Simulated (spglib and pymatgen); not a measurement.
## Ho$_{2}$(Al$_{3}$Ir)$_{3}$ in Cmcm

```cif
data_Al36Ho8Ir12
_chemical_formula_sum 'Ho8 Al36 Ir12'
_space_group_name_H-M_alt 'Cmcm'
_space_group_IT_number 63
_space_group_name_Hall '-C 2c 2'
_cell_length_a 12.94138
_cell_length_b 7.55460
_cell_length_c 9.41002
_cell_angle_alpha 90.000
_cell_angle_beta 90.000
_cell_angle_gamma 90.000
loop_
_atom_site_label
_atom_site_type_symbol
_atom_site_symmetry_multiplicity
_atom_site_Wyckoff_symbol
_atom_site_fract_x
_atom_site_fract_y
_atom_site_fract_z
_atom_site_occupancy
Ho1 Ho 8 g 0.33864 0.33344 0.25000 1
Al1 Al 4 c 0.00000 0.13023 0.25000 1
Al2 Al 16 h 0.16702 0.16849 0.07387 1
Al3 Al 8 f 0.00000 0.66646 0.05051 1
Al4 Al 8 g 0.10445 0.44420 0.25000 1
Ir1 Ir 8 e 0.32788 0.00000 0.00000 1
Ir2 Ir 4 a 0.00000 0.00000 0.00000 1
```

**Question.** What layers does a cut along (110) meet, and what is the surface unit cell?

**Answer.** Surface mesh 7.493 Å × 9.410 Å, angle 90.0°, area 70.50 Å². The stacking repeats (up to a lateral shift) every 6.524 Å. Layers (atoms within 0.1 Å grouped), per mesh:

```tsv
layer	height (Å)	atoms	gap to next (Å)
1	0.00	Al	0.85
2	0.85	Ho2 Al4 Ir2	0.85
3	1.70	Al	1.32
4	3.02	Ir2 Ho Al5	0.77
5	3.79	Al	0.63
6	4.43	Al	0.77
7	5.20	Al5 Ho Ir2	1.32
```

Structure: Materials Project mp-1212357, relaxed with DFT. Worked out with spglib and pymatgen to 0.01 Å.
